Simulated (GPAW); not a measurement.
Consider rock-salt (TiN)1-x(TaN)x, x = 0.875.

```xyz
16
Lattice="0.0000 4.3275 4.3275 4.3275 0.0000 4.3275 4.3275 4.3275 0.0000" Properties=species:S:1:pos:R:3 pbc="T T T"
Ta    4.2629    0.0942    4.2802
N     2.0878    4.2589    4.3875
Ta    2.2494    6.4204    4.2562
N     4.4177    6.5774    4.4210
Ti    2.2170    0.0456    2.2047
N     4.3451    4.2645    6.4305
Ta    4.2695    2.1105    2.2646
N     6.4208    6.5583    6.4228
Ta    4.2582    6.4233    2.2525
N     2.0960    2.1702    2.0946
Ta    2.2121    4.3610    2.1894
N     4.4100    4.2607    2.1002
Ta    2.2598    2.1063    4.2715
N     4.4281    2.2621    4.4313
Ta    4.2526    4.4106    4.2596
N     6.4151    4.2581    4.3283
```

Absorber: atom 2, with 1 Ti at 2.15 Å, 2 Ta at 2.16 Å, 2 Ta at 2.17 Å and 1 Ta at 2.20 Å (distorted octahedral). Method: GPAW, PBE, excited-electron core hole (neutral cell), 16-atom cell with 6.1 Å between holes, 6×6×6 k points, dipole transitions, Gaussian full width 0.9 eV up to 4 eV, rising linearly to 3.5 eV at 25 eV, without spin-orbit coupling.

What does the N K edge look like?

Main maxima up to 24 eV above the zero (height): 1.7 eV (1.97), 6.4 eV (1.55), 8.5 eV (1.21) and 10.9 eV (1.20). A K edge sees empty p states; the first features are N p mixed into the empty d states of the Ta and Ti neighbours, and the broad ones above probably into the cations' higher empty bands. The total-energy difference is 406.17 eV. One term is added: -7.82 eV, since the hole is spin-paired here and a spin-polarised one costs that much less in the free atom (computed apart). The photon energy is then 398.35 eV. The functional leaves an error of a few eV in such absolute values.

The N K spectrum (energy from the lowest empty level; intensity scaled to a mean of 1 over the first 20 eV):

```csv
E (eV),isotropic,ε ∥ x,ε ∥ y,ε ∥ z
-2.0,0.00,0.00,0.00,0.00
-1.0,0.00,0.00,0.00,0.00
0.0,0.49,0.49,0.48,0.51
1.0,1.41,1.19,1.20,1.85
2.0,1.92,1.55,1.56,2.65
3.0,1.65,1.69,1.74,1.50
4.0,1.36,1.49,1.48,1.11
5.0,1.42,1.45,1.41,1.41
6.0,1.53,1.64,1.64,1.31
7.0,1.45,1.90,1.87,0.57
8.0,1.17,1.38,1.37,0.74
9.0,1.14,1.17,1.17,1.09
10.0,1.07,1.07,1.09,1.04
11.0,1.20,1.22,1.22,1.15
12.0,0.94,0.90,0.91,1.02
13.0,0.70,0.59,0.59,0.91
14.0,0.55,0.46,0.46,0.72
15.0,0.50,0.44,0.45,0.62
16.0,0.51,0.47,0.48,0.58
17.0,0.41,0.41,0.41,0.42
18.0,0.28,0.29,0.29,0.27
19.0,0.25,0.26,0.26,0.24
20.0,0.29,0.30,0.30,0.27
21.0,0.34,0.35,0.35,0.32
22.0,0.42,0.42,0.42,0.42
23.0,0.57,0.56,0.56,0.59
24.0,0.75,0.73,0.73,0.78
25.0,0.86,0.85,0.85,0.89
26.0,0.92,0.90,0.90,0.94
27.0,0.98,0.96,0.95,1.05
28.0,1.06,1.01,1.01,1.17
29.0,1.09,1.04,1.03,1.21
```

The holes are only 6.1 Å apart, so the shape is probably not converged with cell size; no larger cell was run here.

Measured cost of this study's runs, whether or not they are used above (GPAW, PBE, Ta7TiN8, 16 atoms, cutoff 500 eV), all on 4 MPI ranks of Intel Xeon Platinum 8488C (Sapphire Rapids), shared host:

| run | k-mesh | spectrum's k-mesh | empty bands | core hole | wall time |
| --- | --- | --- | --- | --- | --- |
| SCF | 4×4×4 | – | – | – | 89 s |
| core-level spectrum | 5×5×5 | 6×6×6 | 125 | XCH | 7.9 min |

[Banner, clock and machine lines of the logs are left out without a mark of their own.]

[Logs are printed without paths, hosts, clocks, repeated set-up lines and the standing remarks that a program may print on its own settings, such as how far it seeks lower states.]

[Hosts, paths, dates, database ids (printed as entryN), source tags and the programs' standing remarks are cut or masked in the printed files.]

[Lists of maxima count a maximum above −3 eV only where it reaches 4 % of the highest in the window and stands out from its surroundings by 2 % of it (1.5 % where it reaches 55 %); shoulders and weaker maxima are passed over, and of the rest the first, up to two pre-edge ones and the few strongest are named.]
